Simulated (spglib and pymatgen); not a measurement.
**Tb2FeC4: one structure**

```
CELL_PARAMETERS angstrom
     -3.74636     4.85043     2.52500
      3.74636    -4.85043     2.52500
      3.74636     4.85043    -2.52500
ATOMIC_POSITIONS crystal
  Tb 0.35564 0.84214 0.19778
  Tb 0.64436 0.15786 0.80222
  Tb 0.14436 0.34214 0.48650
  Tb 0.85564 0.65786 0.51350
  Fe 0.25000 0.25000 0.00000
  Fe 0.75000 0.75000 0.00000
  C  0.12781 0.66376 0.79157
  C  0.87219 0.33624 0.20843
  C  0.37219 0.16376 0.53595
  C  0.62781 0.83624 0.46405
  C  0.07761 0.83572 0.91333
  C  0.92239 0.16428 0.08667
  C  0.42239 0.33572 0.75811
  C  0.57761 0.66428 0.24189
```

Question: Compute the reciprocal basis b1, b2, b3 (a_i·b_j = 2π δ_ij).

Answer: rows in 1/Å:
```
0.0000  0.6477  1.2442
0.8386  0.0000  1.2442
0.8386  0.6477  0.0000
```

Zone volume 1.352 Å⁻³.

Question: Reduce the Γ-centred 6×6×6 Monkhorst–Pack mesh by symmetry and time reversal: how many points are left?

Answer: 46 of 216.

Structure: Materials Project mp-1104152, relaxed with DFT. Analysis: spglib and pymatgen, 0.01 Å.
